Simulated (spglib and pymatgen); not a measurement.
Total pair distribution g(r) of the ideal crystal, all pairs weighted alike, broadened by a Gaussian of σ = 0.08 Å:

(r (Å), g(r)): (1.2, 0.00); (1.3, 0.02); (1.4, 0.34); (1.5, 1.25); (1.6, 1.09); (1.7, 0.28); (1.8, 0.69); (1.9, 2.53); (2.0, 2.04); (2.1, 0.49); (2.2, 0.51); (2.3, 0.37); (2.4, 0.31); (2.5, 0.81); (2.6, 0.78); (2.7, 0.50); (2.8, 0.66); (2.9, 1.23); (3.0, 1.29); (3.1, 1.31); (3.2, 1.24); (3.3, 0.98); (3.4, 1.30); (3.5, 0.94); (3.6, 0.75); (3.7, 0.95); (3.8, 0.52); (3.9, 0.42); (4.0, 1.24); (4.1, 1.79); (4.2, 1.93); (4.3, 1.50); (4.4, 0.97); (4.5, 0.92); (4.6, 1.07); (4.7, 0.80); (4.8, 0.65); (4.9, 0.88); (5.0, 0.66); (5.1, 0.75); (5.2, 1.67); (5.3, 1.93); (5.4, 1.15); (5.5, 0.60); (5.6, 0.42); (5.7, 0.42); (5.8, 0.86); (5.9, 0.96); (6.0, 0.89)

Q: Pick the candidate that matches the pair distribution.
(A) Fe3PO7, R3m, hexagonal axes (No. 160), a = b = 8.1608 Å, c = 6.9647 Å, α = β = 90.00°, γ = 120.00°
(B) Fe3(PO5)2, P2₁/c (No. 14), a = 7.4805 Å, b = 7.4074 Å, c = 7.3889 Å, α = γ = 90.00°, β = 118.96°
(C) GaPO4, P3₁21 (No. 152), a = b = 4.8963 Å, c = 11.0897 Å, α = β = 90.00°, γ = 120.00°
(D) Fe3(PO4)2, P2₁/c (No. 14), a = 6.0101 Å, b = 4.7800 Å, c = 10.3543 Å, α = γ = 90.00°, β = 90.93°

A: A, Fe3PO7, R3m, hexagonal axes (No. 160), a = b = 8.1608 Å, c = 6.9647 Å, α = β = 90.00°, γ = 120.00°

Other candidates: Fe3(PO4)2, DFT-relaxed, Materials Project mp-19346; Fe3(PO5)2, DFT-relaxed, Materials Project mp-1194229; GaPO4, DFT-relaxed, Materials Project mp-4122.

The structure is the DFT-relaxed one (GGA, GGA+U or r2SCAN) of Materials Project entry mp-18775. Analysis: spglib and pymatgen, 0.01 Å.
